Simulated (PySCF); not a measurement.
Gas-phase reaction: 2 SnCl2 + 3 SnH3F = SnHF3 + 2 SnH3Cl + 2 SnHCl

Energies from PySCF (xtb for GFN2), thermal terms from the rigid-rotor harmonic-oscillator model, ideal gas at 1 bar. † marks an energy on the PBE0/def2-TZVP geometry and frequencies; other levels use their own. MP2 and CCSD(T) freeze the core. All species are closed-shell singlets. Sn: scalar-relativistic def2 core potential, no spin-orbit coupling. SnH3F, SnHF3, SnH3Cl, SnHCl: computed as isolated molecules; such fragments, hydroxides, amides, oligomers or adducts are transient or little studied in the gas. MP2 isn't extrapolated to the basis-set limit. CCSD(T) isn't extrapolated to the basis-set limit.

| level | ΔH°(298 K), kJ |
|---|---|
| BLYP/def2-TZVP† | 144 |
| CCSD(T)/def2-SVP† | … |
| GFN2-xTB | 170 |
| M06-2X/def2-TZVP† | 121 |
| MP2/def2-SVP† | 113 |
| PBE0/def2-TZVP | … |
| r2SCAN/def2-TZVP† | 134 |
| LDA/def2-TZVP† | … |
| ωB97M-V/def2-TZVP† | 124 |
| ωB97X-V/def2-TZVP† | … |

**Question.** Fill in the missing entries.

**Answer.** 
- CCSD(T)/def2-SVP†, ΔH°(298 K), kJ: 111
- PBE0/def2-TZVP, ΔH°(298 K), kJ: 128
- LDA/def2-TZVP†, ΔH°(298 K), kJ: 141
- ωB97X-V/def2-TZVP†, ΔH°(298 K), kJ: 123
